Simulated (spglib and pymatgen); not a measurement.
```
CELL_PARAMETERS angstrom
      2.20753   -22.13002     0.00000
      2.20753    22.13002     0.00000
      0.00000     0.00000     4.41687
ATOMIC_POSITIONS crystal
  Sm 0.09835 0.90165 0.75000
  Sm 0.90165 0.09835 0.25000
  Sm 0.30672 0.69328 0.75000
  Sm 0.69328 0.30672 0.25000
  Te 0.95796 0.04204 0.75000
  Te 0.04204 0.95796 0.25000
  Te 0.54249 0.45751 0.75000
  Te 0.45751 0.54249 0.25000
  Te 0.74993 0.25007 0.75000
  Te 0.25007 0.74993 0.25000
  Te 0.17291 0.82709 0.75000
  Te 0.82709 0.17291 0.25000
  Te 0.37977 0.62023 0.75000
  Te 0.62023 0.37977 0.25000
```

Question: Write the same structure as an XYZ file.

Answer: 
```xyz
14
Lattice="2.2075 -22.1300 0.0000 2.2075 22.1300 0.0000 0.0000 0.0000 4.4169" Properties=species:S:1:pos:R:3 pbc="T T T"
Sm     2.2075    17.7770     3.3127
Sm     2.2075   -17.7770     1.1042
Sm     2.2075     8.5546     3.3127
Sm     2.2075    -8.5546     1.1042
Te     2.2075   -20.2693     3.3127
Te     2.2075    20.2693     1.1042
Te     2.2075    -1.8806     3.3127
Te     2.2075     1.8806     1.1042
Te     2.2075   -11.0619     3.3127
Te     2.2075    11.0619     1.1042
Te     2.2075    14.4770     3.3127
Te     2.2075   -14.4770     1.1042
Te     2.2075     5.3214     3.3127
Te     2.2075    -5.3214     1.1042
```

Coordinates from mp-1104531 of the Materials Project (computed, not measured). (spglib and pymatgen; tolerance 0.01 Å.)
